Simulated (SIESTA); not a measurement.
## A worked fit of the energy against the mesh, with one run withheld: CuI (R3m, 2 atoms in the cell)

```
CuI
1.0
    0.00000     3.04013     3.04013
    3.04013     0.00000     3.04013
    3.04013     3.04013     0.00000
Cu I
1 1
Direct
  0.00475   0.00475   0.00475
  0.25000   0.25000   0.25000
```

Level of theory: GGA PBEsol, numerical atomic orbitals DZP, PseudoDojo PBEsol standard norm-conserving potentials (rewritten from UPF to PSML) (SIESTA).

Base settings: XC.functional = GGA; XC.authors = PBEsol; potentials = PseudoDojo PBEsol standard; PAO.BasisSize = DZP; PAO.EnergyShift = 0.005 Ry; MeshCutoff = 300 Ry; kgrid.MonkhorstPack = 7 7 7; OccupationFunction = FD; ElectronicTemperature = 0.05 eV; MaxSCFIterations = 150.

The last step of the ladder, which sets the zero, is kgrid.MonkhorstPack = 20 20 20.

The starting cell has typed, rounded lattice constants, without a prior relaxation at this level. Its lattice was rescaled by up to half a per cent. One atom was moved a little off its site on purpose. Values carry the incompleteness of an atom-centred basis.

In a gapped crystal the sum over the mesh converges exponentially with the size of the supercell that the mesh stands for: ln(ΔF) = a + b·N.

| kgrid.MonkhorstPack | divisions along the first axis | F less the last step's (meV/atom) | ln of it |
|---|---|---|---|
| 3 3 3 | 3 | 70.83 | 4.260 |
| 4 4 4 | 4 | ? | ? |
| 5 5 5 | 5 | 3.39 | 1.221 |
| 6 6 6 | 6 | 0.89 | -0.117 |
| 7 7 7 | 7 | 0.25 | -1.386 |

Question: Fit the line to the 4 rows given and predict the withheld one.

Answer: Means: x̄ = 5.2500, ȳ = 0.99450. Σ(x − x̄)(y − ȳ) = -12.40 and Σ(x − x̄)² = 8.750, so b = -1.418 and a = ȳ − b·x̄ = 8.4390; each further division cuts the miss by a factor of 4.1. The largest residual of the fitted rows is 0.13. At x = 4 the line gives 2.767, that is 15.9 meV/atom. The run gave 14.61 meV/atom, a miss of 1.29 meV/atom (9 %). The table is a window of a longer ladder. The rows were chosen because the form fits them, the withheld one included, so this shows the method and is no test of the form.

Left out of this page: 10 runs of the series outside the window shown, repeating another row's setting, or not comparable.
